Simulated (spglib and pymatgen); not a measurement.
**Cs₂FeO₄ structure problem**

Space group Pnma (No. 62); a = 8.418 Å, b = 6.276 Å, c = 11.104 Å, α = β = γ = 90.00°

| atom | site | symmetry | x | y | z |
|---|---|---|---|---|---|
| Cs | 4c | .m. | 0.1657 | 0.2500 | 0.0910 |
| Cs | 4c | .m. | 0.0145 | 0.7500 | 0.3057 |
| Fe | 4c | .m. | 0.2368 | 0.2500 | 0.4189 |
| O | 4c | .m. | 0.0420 | 0.2500 | 0.4116 |
| O | 4c | .m. | 0.2029 | 0.7500 | 0.0603 |
| O | 8d | 1 | 0.3073 | 0.0355 | 0.3521 |

Primitive lattice vectors (Å):
```
 8.4180   0.0000   0.0000
 0.0000   6.2759   0.0000
 0.0000   0.0000  11.1039
```

Question: Give the reciprocal lattice vectors (with 2π) and the volume of the Brillouin zone.

Answer: rows in 1/Å:
```
0.7464  0.0000  0.0000
0.0000  1.0012  0.0000
0.0000  0.0000  0.5659
```

Zone volume 0.4228 Å⁻³.

Question: Reduce the Γ-centred 4×4×2 Monkhorst–Pack mesh by symmetry and time reversal: how many points are left?

Answer: 18 of 32.

Coordinates from mp-17443 of the Materials Project (computed, not measured). Analysis: spglib and pymatgen, 0.01 Å.
